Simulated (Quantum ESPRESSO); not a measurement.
# Electric field gradients in Li₂BeF₄

```
BeLi2F4
1.0
    6.61267     3.81782     2.94562
   -6.61267     3.81782     2.94562
    0.00000    -7.63565     2.94562
Li Be F
12 6 24
Direct
  0.89830   0.72306   0.12329
  0.10170   0.27694   0.87671
  0.12329   0.89830   0.72306
  0.87671   0.10170   0.27694
  0.72306   0.12329   0.89830
  0.27694   0.87671   0.10170
  0.56141   0.38736   0.79513
  0.43859   0.61264   0.20487
  0.79513   0.56141   0.38736
  0.20487   0.43859   0.61264
  0.38736   0.79513   0.56141
  0.61264   0.20487   0.43859
  0.23396   0.05243   0.46085
  0.76604   0.94757   0.53915
  0.46085   0.23396   0.05243
  0.53915   0.76604   0.94757
  0.05243   0.46085   0.23396
  0.94757   0.53915   0.76604
  0.73372   0.39706   0.68851
  0.26628   0.60294   0.31149
  0.68851   0.73372   0.39706
  0.31149   0.26628   0.60294
  0.39706   0.68851   0.73372
  0.60294   0.31149   0.26628
  0.02644   0.97476   0.30776
  0.97356   0.02524   0.69224
  0.30776   0.02644   0.97476
  0.69224   0.97356   0.02524
  0.97476   0.30776   0.02644
  0.02524   0.69224   0.97356
  0.24322   0.92940   0.57188
  0.75678   0.07060   0.42812
  0.57188   0.24322   0.92940
  0.42812   0.75678   0.07060
  0.92940   0.57188   0.24322
  0.07060   0.42812   0.75678
  0.36318   0.03579   0.35658
  0.63682   0.96421   0.64342
  0.35658   0.36318   0.03579
  0.64342   0.63682   0.96421
  0.03579   0.35658   0.36318
  0.96421   0.64342   0.63682
```
The geometry is a computed Materials Project entry, not a measured one. It is Li2BeF4 in R-3; whether this form has been observed was not checked. Stability against distortions was not tested.

Principal values are ordered |Vxx| ≤ |Vyy| ≤ |Vzz|, η = (Vxx − Vyy)/Vzz, and C_Q = eQVzz/h is given by its size. Cores are frozen. Against all-electron runs on small test molecules, this scheme's |Vzz| missed by −6 to +4 % (−29 % in KF) on F.

Quadrupole moments taken as inputs (sizes, barn, from the tables of PySCF and pymatgen): ⁷Li 0.0401, ⁹Be 0.0529.

Q: What do the calculations give at each independent site (field gradients by a PBE PAW density (pw.x of a modified build of Quantum ESPRESSO, JTH datasets) with the all-electron reconstruction of Petrilli and co-workers, 22.5 Ha, k-mesh 3×3×3 through Γ)?

A: 
```
site                               site symmetry  Vzz (10²¹ V/m²)   η_Q       ∣C_Q∣ (MHz)
---------------------------------  -------------  ---------------  ----  ----------------
Li1 (atoms 1, 2, 3, 4, 5, 6)                   1        under 0.2     –  under 0.19 (⁷Li)
Li2 (atoms 7, 8, 9, 10, 11, 12)                1        under 0.2     –  under 0.19 (⁷Li)
Be (atoms 13, 14, 15, 16, 17, 18)              1        under 0.2     –  under 0.25 (⁹Be)
F1 (atoms 19, 20, 21, 22, 23, 24)              1             6.28  0.49                 –
F2 (atoms 25, 26, 27, 28, 29, 30)              1             6.20  0.49                 –
F3 (atoms 31, 32, 33, 34, 35, 36)              1             6.47  0.49                 –
F4 (atoms 37, 38, 39, 40, 41, 42)              1             5.98  0.56                 –
```
